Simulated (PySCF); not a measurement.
PySCF 2.14.0, HF/cc-pvdz, df: Al(mal)2(acac) (CC(=O)C=C(C)[O][Al]([O]C=CC=O)[O]C=CC=O), 31 atoms. The geometry is a generated start, not checked to be a minimum at this level.

```json
{
  "task": "energy",
  "method": "hf",
  "basis": "cc-pvdz",
  "two_electron_scheme": "density fitting",
  "mf.init_guess": "minao (default)",
  "mf.DIIS": "CDIIS (default)",
  "mf.diis_space": "8 (default)",
  "mf.conv_tol": "1e-09 (default)",
  "basis_functions": "321"
}
```

On 4 threads, 1 BLAS thread. Build: conda-forge: OpenMP (GNU), OpenBLAS with its own threads, libcint, Libxc. Each setting ran once; only counts and results are compared.

Values of mol.max_memory tried: 8000 MB, 4000 MB, 2000 MB, 1000 MB, 500 MB, 300 MB, 200 MB.

Problem. How low can the memory setting go, and what changes on the way?

Solution. It runs down to 200 MB, the lowest tried, with the same result. At 8000 MB: fitted integrals in memory. From 500 MB down: fitted integrals in a file.

| mol.max_memory | path | peak memory |
|---|---|---|
| 8000 MB | fitted integrals in memory | 1.4 GiB |
| 4000 MB | fitted integrals in memory | 1.4 GiB |
| 2000 MB | fitted integrals in memory | 1.1 GiB |
| 1000 MB | fitted integrals in memory | 0.84 GiB |
| 500 MB | fitted integrals in a file | 0.33 GiB |
| 300 MB | fitted integrals in a file | 0.24 GiB |
| 200 MB | fitted integrals in a file | 0.20 GiB |

Peak memory is the kernel's count for the largest process, libraries included and scratch files not. The peak passes the setting at 200 MB: it is no hard cap.
